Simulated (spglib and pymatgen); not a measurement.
Nd3Sm: hexagonal, a = 7.4932 Å, b = 7.4932 Å, c = 5.8591 Å, α = 90.00°, β = 90.00°, γ = 120.00°.

Task: Compute d for (3 -2 0) and (3 -1 -2) and their interplanar angle.

Result: d(3 -2 0) = 2.453 Å, d(3 -1 -2) = 1.881 Å, angle between normals 44.6°; both lie in the zone [463].

Task: Compute d for (1 1 -2) and (-2 3 0) and their interplanar angle.

Result: d(1 1 -2) = 2.308 Å, d(-2 3 0) = 2.453 Å, angle between normals 78.4°; both lie in the zone [645].

Task: Give the spacings of the planes (001) and (031) and the angle between them.

Result: d(001) = 5.859 Å, d(031) = 2.029 Å, angle between normals 69.7°; both lie in the zone [-1 0 0].

The structure is the DFT-relaxed one (GGA, GGA+U or r2SCAN) of Materials Project entry mp-1186281. Analysis: spglib and pymatgen, 0.01 Å.
